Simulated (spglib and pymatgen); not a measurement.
Space group P2₁/c (No. 14); a = 9.1503 Å, b = 6.7675 Å, c = 9.4769 Å, α = γ = 90.00°, β = 96.47°

| atom | site | symmetry | x | y | z |
|---|---|---|---|---|---|
| Ge | 2c | -1 | 0.0000 | 0.0000 | 0.5000 |
| Pb | 4e | 1 | 0.5374 | 0.2367 | 0.4037 |
| Se | 4e | 1 | 0.1599 | 0.6881 | 0.2943 |
| Se | 4e | 1 | 0.2384 | 0.1874 | 0.1312 |
| O | 4e | 1 | 0.0329 | 0.8814 | 0.3233 |
| O | 4e | 1 | 0.1288 | 0.6928 | 0.1067 |
| O | 4e | 1 | 0.6759 | 0.3086 | 0.1866 |
| O | 4e | 1 | 0.3467 | 0.3606 | 0.2253 |
| O | 4e | 1 | 0.3705 | 0.0605 | 0.0477 |
| O | 4e | 1 | 0.1679 | 0.1690 | 0.4833 |

Which lines does a powder of this crystal give with Ag Kα radiation (λ = 0.560885 Å)?

Simulated powder pattern, Ag Kα, λ = 0.560885 Å (kinematic, ideal powder, no thermal factors, no anomalous dispersion; the 30 strongest lines at most, above 1 %, up to 2θ = 30°):

```
2θ (°)  d (Å)  I/Imax (%)                hkl
------  -----  ----------  -----------------
3.54    9.092          42              (100)
8.04    4.001          18              (102)
8.74    3.682          27           (-1 1 2)
8.88    3.622         9.6           (-2 1 1)
9.34    3.444          61              (112)
9.51    3.384          45              (020)
10.15   3.171          29              (120)
10.38   3.100          23              (202)
10.42   3.089         100           (-2 1 2)
10.62   3.031          13              (300)
11.42   2.819          16              (212)
11.64   2.766          29              (310)
12.46   2.584          17        (122)+(311)
12.88   2.500          13           (-3 1 2)
13.74   2.344          16           (-1 0 4)
14.27   2.258          27              (320)
14.49   2.223          22              (014)
14.96   2.155          15        (410)+(321)
16.07   2.006         8.5           (-1 3 2)
16.37   1.970         9.3           (-3 0 4)
16.41   1.965         8.6              (132)
16.43   1.962         8.5              (402)
16.69   1.932          12              (024)
17.05   1.892          16  (-2 3 2)+(-3 1 4)
18.90   1.708          19              (314)
18.91   1.707          10           (-5 1 2)
20.92   1.544          13           (-4 2 4)
21.29   1.518         9.7              (106)
21.96   1.473          12              (522)
23.28   1.390         9.5     (334)+(-5 3 2)
```

Structure: Materials Project mp-1198509, relaxed with DFT. (spglib and pymatgen; tolerance 0.01 Å.)
